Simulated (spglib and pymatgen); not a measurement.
**YSi3Ni: a form to analyse**

Here is the system:

```
CELL_PARAMETERS angstrom
      1.95809   -10.46922     0.00000
      1.95809    10.46922     0.00000
      0.00000     0.00000     3.96014
ATOMIC_POSITIONS crystal
  Y  0.66876 0.33124 0.50000
  Y  0.33124 0.66876 0.50000
  Si 0.55617 0.44383 0.00000
  Si 0.44383 0.55617 0.00000
  Si 0.78247 0.21753 0.00000
  Si 0.21753 0.78247 0.00000
  Si 0.05618 0.94382 0.50000
  Si 0.94382 0.05618 0.50000
  Ni 0.89017 0.10983 0.00000
  Ni 0.10983 0.89017 0.00000
```

What is the symmetry of this crystal? Give space group, standard cell and sites.

Orthorhombic, point group mmm, Pearson symbol oS20; the primitive cell holds 10 atoms. Sites, in one of the equivalent choices of origin:

Space group Cmmm (No. 65); a = 3.916 Å, b = 20.938 Å, c = 3.960 Å, α = β = γ = 90.00°

```tsv
atom	site	symmetry	x	y	z
Y	4j	m2m	0.5000	0.1688	0.5000
Si	4i	m2m	0.0000	0.4438	0.0000
Si	4i	m2m	0.0000	0.2175	0.0000
Si	4j	m2m	0.5000	0.4438	0.5000
Ni	4i	m2m	0.0000	0.1098	0.0000
```

Structure: Materials Project mp-10284, relaxed with DFT. By spglib and pymatgen, symprec 0.01 Å.
